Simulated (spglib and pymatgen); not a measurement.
**Tb3MnB7: one structure**

An unreduced description of a crystal follows.

```cif
data_B14Mn2Tb6
_chemical_formula_sum 'B14 Mn2 Tb6'
_space_group_name_H-M_alt 'P 1'
_space_group_IT_number 1
_cell_length_a 15.80241
_cell_length_b 12.36139
_cell_length_c 8.08777
_cell_angle_alpha 53.516
_cell_angle_beta 12.330
_cell_angle_gamma 50.269
loop_
_space_group_symop_operation_xyz
  'x, y, z'
loop_
_atom_site_label
_atom_site_type_symbol
_atom_site_fract_x
_atom_site_fract_y
_atom_site_fract_z
_atom_site_occupancy
B1 B 0.36681 0.43992 0.69044 1
B2 B 0.14851 0.56116 0.81168 1
B3 B 0.19581 0.25424 0.50476 1
B4 B 0.55088 0.00711 0.25763 1
B5 B 0.88253 0.65770 0.90822 1
B6 B 0.41307 0.93992 0.19044 1
B7 B 0.09462 0.50711 0.75763 1
B8 B 0.93125 0.87548 0.12600 1
B9 B 0.24970 0.30829 0.55881 1
B10 B 0.38889 0.06116 0.31168 1
B11 B 0.79344 0.80829 0.05881 1
B12 B 0.97751 0.37548 0.62600 1
B13 B 0.95543 0.75424 0.00476 1
B14 B 0.46179 0.15770 0.40822 1
Mn1 Mn 0.86855 0.15770 0.40822 1
Mn2 Mn 0.47577 0.65770 0.90822 1
Tb1 Tb 0.66271 0.65770 0.90822 1
Tb2 Tb 0.83532 0.34832 0.59884 1
Tb3 Tb 0.50900 0.46708 0.71760 1
Tb4 Tb 0.68161 0.15770 0.40822 1
Tb5 Tb 0.12776 0.84832 0.09884 1
Tb6 Tb 0.21656 0.96708 0.21760 1
```

**Question.** Find the space group, the conventional cell and the occupied Wyckoff positions.

**Answer.** Orthorhombic, point group mmm, Pearson symbol oS44; the primitive cell holds 22 atoms. Sites, in one of the equivalent choices of origin:

Space group Cmcm (No. 63); a = 3.454 Å, b = 15.802 Å, c = 9.348 Å, α = β = γ = 90.00°

```
atom  site  symmetry       x       y       z
----  ----  --------  ------  ------  ------
Tb      8f       m..  0.0000  0.1038  0.5594
Tb      4c       m2m  0.0000  0.2406  0.2500
Mn      4c       m2m  0.0000  0.0536  0.2500
B       8f       m..  0.0000  0.7269  0.0322
B       8f       m..  0.0000  0.6298  0.1535
B       8f       m..  0.0000  0.5219  0.0994
B       4c       m2m  0.0000  0.4604  0.2500
```

Structure: Materials Project mp-1190660, relaxed with DFT. Analysis: spglib and pymatgen, 0.01 Å.
